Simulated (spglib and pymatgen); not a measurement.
```cif
data_H48B48K8
_chemical_formula_sum 'K8 B48 H48'
_space_group_name_H-M_alt 'Fm-3'
_space_group_IT_number 202
_space_group_name_Hall '-F 2 2 3'
_cell_length_a 10.53762
_cell_length_b 10.53762
_cell_length_c 10.53762
_cell_angle_alpha 90.000
_cell_angle_beta 90.000
_cell_angle_gamma 90.000
loop_
_atom_site_label
_atom_site_type_symbol
_atom_site_symmetry_multiplicity
_atom_site_Wyckoff_symbol
_atom_site_fract_x
_atom_site_fract_y
_atom_site_fract_z
_atom_site_occupancy
K1 K 8 c 0.25000 0.25000 0.25000 1
B1 B 48 h 0.00000 0.08383 0.13661 1
H1 H 48 h 0.00000 0.14158 0.23445 1
```

**Question.** Which tensor components does the point group allow?

**Answer.** 
```
Quantity                                                                                Value
------------------------  -------------------------------------------------------------------
Point group                                                                               m-3
Centre of inversion                                                                       yes
Chiral (Sohncke) group                                                                     no
Spontaneous polarisation                                                            forbidden
Dielectric tensor                                       1 independent; non-zero ε11, ε22, ε33
Piezoelectric tensor                                                                 all zero
Elastic tensor            3 independent; non-zero C11, C12, C13, C22, C23, C33, C44, C55, C66
```

(Cartesian frame: a along x, b in the xy plane; Voigt indices.)

Structure: Materials Project mp-24239, relaxed with DFT. Worked out with spglib and pymatgen to 0.01 Å.
